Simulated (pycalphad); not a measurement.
Computed with pycalphad from the COST 507 light-alloy database (1999), at 1 atm. The database dates from 1999; later assessments differ in places, in temperatures and in the compounds included. Phase fractions are per mole of atoms.

Q: Give the equilibrium state of Al-2.296Zn-3.831Sn (wt.%) at 775 K.

A: 
```
T = 775.00 K, P = 101325 Pa, N = 1 mol of atoms
G = -29380 J/mol, H = 13384 J/mol, S = 55.18 J/(mol K)  (SER reference)
chemical potentials (J/mol): Al -28880, Zn -57531, Sn -52649
phase             fraction      x(Al)      x(Zn)      x(Sn)
FCC_A1              0.9885     0.9891     0.0096     0.0012
LIQUID              0.0115     0.2796     0.0335     0.6869
```

Q: Give the equilibrium state of Al-2.296Zn-3.831Sn (wt.%) at 425 K.

A: fcc, fraction 0.991, with 2.4 Zn, <0.01 Sn wt.%; bct (Sn), fraction 0.009, with 0.09 Zn, 99.84 Sn wt.%.

FCC_A1 is fcc.
